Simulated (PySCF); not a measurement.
Gas-phase reaction: 2 Ge(CH₃)₄ ⇌ 2 CH₃GeH₃ + 3 C₂H₄

Energies from PySCF, thermal terms from the rigid-rotor harmonic-oscillator model, ideal gas at 1 bar. † marks an energy on the PBE0/def2-TZVP geometry and frequencies; other levels use their own. CCSD(T) freezes the core. All species are closed-shell singlets. B3LYP is the form with VWN-RPA correlation. Ge: all electrons, no relativistic terms. CCSD(T) isn't extrapolated to the basis-set limit. The harmonic model lacks anharmonicity and excited electronic states, which grow with temperature; levels with a mode under 35 cm⁻¹ are left out. Internal rotation in Ge(CH₃)₄, CH₃GeH₃ is treated as a harmonic vibration of one conformer, which makes the entropy rough.

ΔH° and ΔS° at 298 K: B3LYP/def2-TZVP† 381 kJ, 440 J/K; CCSD(T)/def2-SVP† 403 kJ, 440 J/K; HF/def2-TZVP† 347 kJ, 440 J/K; PBE/def2-SVP 441 kJ, 437 J/K.

**Question.** With the heat capacities included, give log10 K (1 bar) at 500, 600, 1000, 1200, 2500 K from B3LYP/def2-TZVP†, CCSD(T)/def2-SVP†, HF/def2-TZVP†, PBE/def2-SVP.

**Answer.** 
```json
[
 {"T (K)": "500", "B3LYP/def2-TZVP†": "-17.0", "CCSD(T)/def2-SVP†": "-19.4", "HF/def2-TZVP†": "-13.5", "PBE/def2-SVP": "-23.5"},
 {"T (K)": "600", "B3LYP/def2-TZVP†": "-10.6", "CCSD(T)/def2-SVP†": "-12.5", "HF/def2-TZVP†": "-7.6", "PBE/def2-SVP": "-16.0"},
 {"T (K)": "1000", "B3LYP/def2-TZVP†": "2.0", "CCSD(T)/def2-SVP†": "0.9", "HF/def2-TZVP†": "3.8", "PBE/def2-SVP": "-1.2"},
 {"T (K)": "1200", "B3LYP/def2-TZVP†": "5.1", "CCSD(T)/def2-SVP†": "4.1", "HF/def2-TZVP†": "6.6", "PBE/def2-SVP": "2.3"},
 {"T (K)": "2500", "B3LYP/def2-TZVP†": "12.5", "CCSD(T)/def2-SVP†": "12.0", "HF/def2-TZVP†": "13.2", "PBE/def2-SVP": "11.1"}
]
```
